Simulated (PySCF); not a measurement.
Gas-phase reaction: SnH₂ + 3 SnF₄ = 2 H + 4 SnF₃

Computed with PySCF and rigid-rotor harmonic-oscillator thermochemistry at 1 bar. † marks an energy on the PBE0/def2-TZVP geometry and frequencies. MP2 and CCSD(T) freeze the core. Open shells (unrestricted): H (multiplicity 2), SnF₃ (multiplicity 2); the rest are closed-shell singlets. Sn: scalar-relativistic def2 core potential, no spin-orbit coupling. SnH₂, SnF₃: computed as isolated molecules; such fragments, hydroxides, amides, oligomers or adducts are transient or little studied in the gas. MP2 isn't extrapolated to the basis-set limit; its ΔH°(298 K) is 586.3 kJ in def2-SVP and 612.0 kJ in def2-TZVPP. CCSD(T) isn't extrapolated to the basis-set limit; its ΔH°(298 K) is 619.8 kJ in def2-SVP and 638.7 kJ in def2-TZVPP. The harmonic model lacks anharmonicity and excited electronic states, which grow with temperature; levels with a mode under 35 cm⁻¹ are left out.

| level | ΔE electronic, kJ | ΔH°(298 K), kJ | ΔS°(298 K), J/K | ΔG°(1200 K), kJ |
|---|---|---|---|---|
| CCSD(T)/def2-TZVPP† | 663 | 639 | 290 | 280 |
| HF/def2-TZVP† | 466 | 442 | 290 | 84 |
| M06-2X/def2-TZVP† | 574 | 549 | 290 | 191 |
| MP2/def2-TZVPP† | 637 | 612 | 290 | 254 |
| PBE0/def2-SVP† | 561 | 536 | 290 | 178 |
ΔH° is lowest at HF/def2-TZVP† and highest at CCSD(T)/def2-TZVPP†. No reference value is set beside these.
